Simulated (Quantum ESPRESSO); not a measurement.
Quantum ESPRESSO 7.5 runs on several systems. Levels: (1) DFT, PBE, plane waves, PseudoDojo 0.5 standard norm-conserving PBE (local tails restored to the Coulomb form); (2) DFT, PBE, plane waves, SSSP 1.1.2 efficiency PBE. Common settings: task = scf, tprnfor = true, tstress = false, diagonalization = david (default), mixing_mode = plain (default), mixing_beta = 0.7 (default), mixing_ndim = 8 (default).

One run each, counts alone.

| no. | system | kind | level | k_points | ecutwfc | ecutrho | occupations | k-points computed | bands | electrons | layout | SCF iterations |
|---|---|---|---|---|---|---|---|---|---|---|---|---|
| 1 | diamond-structure Si with 4 P on Si sites, atoms displaced (Si12P4), unrelaxed at the host's lattice constant, 16 atoms | compound, bulk | (1) | 3×3×3 | 44 Ry | 176 Ry | smearing | 14 | 41 | 68 | 8 ranks | 13 |
| 2 | hBN sheet, 2x2, atoms displaced (B4N4), 8 atoms | compound, slab or sheet | (2) | 3×3×1 | 45 Ry | 360 Ry | fixed | 5 | 16 | 32 | 8 ranks | 15 |
| 3 | diamond-structure Si, atoms displaced (Si24), 24 atoms | group-14 elements, bulk | (2) | 3×3×1 | 45 Ry | 360 Ry | fixed | 5 | 48 | 96 | 8 ranks | 15 |
| 4 | rock-salt NiO (type II order), antiferromagnetic, 4 atoms, spin-polarised from an antiferromagnetic start (nspin = 2, starting_magnetization ±0.2 on Ni) | compound, bulk, spin-polarised | (1) | 5×5×5 | 98 Ry | 392 Ry | smearing | 19 | 29 | 48 | 8 ranks | 11 |
| 5 | bcc Fe with 2 Cu on Fe sites, atoms displaced (Fe6Cu2), unrelaxed at the host's lattice constant, 8 atoms, spin-polarised from a ferromagnetic start (nspin = 2, starting_magnetization 0.3 on Fe) | metal, bulk, spin-polarised | (2) | 3×3×3 | 45 Ry | 360 Ry | smearing | 14 | 80 | 134 | 8 ranks | 40 |
| 6 | CsCl-type NiAl, atoms displaced (Ni4Al4), 8 atoms | metal, long cell | (2) | 5×5×2 | 45 Ry | 360 Ry | smearing | 26 | 50 | 84 | 8 ranks | 26 |
| 7 | fcc Al with 3 Cu on Al sites, atoms displaced (Cu3Al5), unrelaxed at the host's lattice constant, 8 atoms | metal, bulk | (1) | 3×3×3 | 92 Ry | 368 Ry | smearing | 14 | 43 | 72 | 8 ranks | 13 |
| 8 | Ni(111) slab of 3 layers, 1x1, atoms displaced, unrelaxed, 3 atoms, spin-polarised from a ferromagnetic start (nspin = 2, starting_magnetization 0.1 on Ni) | metal, slab or sheet, spin-polarised | (2) | 6×6×1 | 45 Ry | 360 Ry | smearing | 20 | 32 | 54 | 8 ranks | 53 |

Changes, each made alone in every run:
A. mixing_mode: plain (default) → TF; mixing_beta: 0.7 (default) → 0.1
B. mixing_mode: plain (default) → local-TF; mixing_beta: 0.7 (default) → 0.1

**Question.** For which of these systems does each change cut the SCF iterations by over a quarter (and by three or more), and for which does it raise them so?

**Answer.** 
- A helps for no system and costs for 1, 2, 3, 4, 6, 7, 8; within the bar: 5.
- B helps for 8 and costs for 2, 3, 4, 6, 7; within the bar: 1, 5.

```json
[
 {"no.": "1", "before": "13", "A (ratio)": "20 (1.5)", "B (ratio)": "16 (1.2)"},
 {"no.": "2", "before": "15", "A (ratio)": "71 (4.7)", "B (ratio)": "42 (2.8)"},
 {"no.": "3", "before": "15", "A (ratio)": "30 (2.0)", "B (ratio)": "37 (2.5)"},
 {"no.": "4", "before": "11", "A (ratio)": "15 (1.4)", "B (ratio)": "15 (1.4)"},
 {"no.": "5", "before": "40", "A (ratio)": "39 (0.97)", "B (ratio)": "44 (1.1)"},
 {"no.": "6", "before": "26", "A (ratio)": "40 (1.5)", "B (ratio)": "40 (1.5)"},
 {"no.": "7", "before": "13", "A (ratio)": "22 (1.7)", "B (ratio)": "19 (1.5)"},
 {"no.": "8", "before": "53", "A (ratio)": "71 (1.3)", "B (ratio)": "32 (0.60)"}
]
```

Pairs with a ratio agree in their result (bars such as 1.0 meV/atom in energy, 10 meV/Å in forces (largest component)).
